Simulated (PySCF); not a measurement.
Gas-phase reaction: 2 CH3SiH2 + 2 H2CSiH2 → C4H8 (isobutene) + i-Si4H10

Method: PySCF energies plus ideal-gas RRHO corrections (1 bar). † marks an energy on the PBE0/def2-TZVP geometry and frequencies; other levels use their own. 6-31G* has spherical d functions here. Open shells (unrestricted): CH3SiH2 (multiplicity 2); the rest are closed-shell singlets. B3LYP is the form with VWN-RPA correlation. CH3SiH2, H2CSiH2: computed as isolated molecules; such fragments, hydroxides, amides, oligomers or adducts are transient or little studied in the gas. The harmonic model lacks anharmonicity and excited electronic states, which grow with temperature; levels with a mode under 35 cm⁻¹ are left out. Internal rotation in CH3SiH2, C4H8 (isobutene), i-Si4H10 is treated as a harmonic vibration of one conformer, which makes the entropy rough.

ΔH° and ΔS° at 298 K: B3LYP/6-31G* -535 kJ, -328 J/K; B3LYP/def2-TZVP† -501 kJ, -327 J/K; HF/def2-TZVP† -473 kJ, -327 J/K.

Q: With the heat capacities included, give log10 K (1 bar) at 600, 1200, 1400, 1600, 1800 K from B3LYP/6-31G*, B3LYP/def2-TZVP†, HF/def2-TZVP†.

A: 
```json
[
 {"T (K)": "600", "B3LYP/6-31G*": "29.5", "B3LYP/def2-TZVP†": "26.6", "HF/def2-TZVP†": "24.2"},
 {"T (K)": "1200", "B3LYP/6-31G*": "6.6", "B3LYP/def2-TZVP†": "5.2", "HF/def2-TZVP†": "4.0"},
 {"T (K)": "1400", "B3LYP/6-31G*": "3.4", "B3LYP/def2-TZVP†": "2.2", "HF/def2-TZVP†": "1.2"},
 {"T (K)": "1600", "B3LYP/6-31G*": "1.0", "B3LYP/def2-TZVP†": "0.0", "HF/def2-TZVP†": "-0.9"},
 {"T (K)": "1800", "B3LYP/6-31G*": "-0.8", "B3LYP/def2-TZVP†": "-1.7", "HF/def2-TZVP†": "-2.5"}
]
```
